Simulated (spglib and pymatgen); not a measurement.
**LiGaIr: one structure**

The cell below is in an arbitrary setting: basis, origin, orientation and order of atoms are not standard.

```cif
data_Ga2Ir2Li2
_chemical_formula_sum 'Ga2 Ir2 Li2'
_space_group_name_H-M_alt 'P 1'
_space_group_IT_number 1
_cell_length_a 4.04061
_cell_length_b 4.04061
_cell_length_c 6.78070
_cell_angle_alpha 107.335
_cell_angle_beta 53.423
_cell_angle_gamma 120.000
loop_
_space_group_symop_operation_xyz
  'x, y, z'
loop_
_atom_site_label
_atom_site_type_symbol
_atom_site_fract_x
_atom_site_fract_y
_atom_site_fract_z
_atom_site_occupancy
Ga1 Ga 0.21794 0.01146 0.36988 1
Ga2 Ga 0.38460 0.34479 0.86988 1
Ir1 Ir 0.80127 0.67813 0.11988 1
Ir2 Ir 0.30127 0.67813 0.61988 1
Li1 Li 0.88460 0.34479 0.36988 1
Li2 Li 0.71794 0.01146 0.86988 1
```

### Question
Reduce this cell to its standard setting and name the space group.

### Answer
Hexagonal, point group 6/mmm, Pearson symbol hP6; the primitive cell holds 6 atoms. Sites, in one of the equivalent choices of origin:

Space group P6₃/mmc (No. 194); a = 4.0406 Å, b = 4.0406 Å, c = 5.4453 Å, α = 90.00°, β = 90.00°, γ = 120.00°

| atom | site | symmetry | x | y | z |
|---|---|---|---|---|---|
| Li | 2d | -6m2 | 0.6667 | 0.3333 | 0.2500 |
| Ga | 2c | -6m2 | 0.3333 | 0.6667 | 0.2500 |
| Ir | 2a | -3m. | 0.0000 | 0.0000 | 0.0000 |

Coordinates from mp-1207274 of the Materials Project (computed, not measured). Analysis: spglib and pymatgen, 0.01 Å.
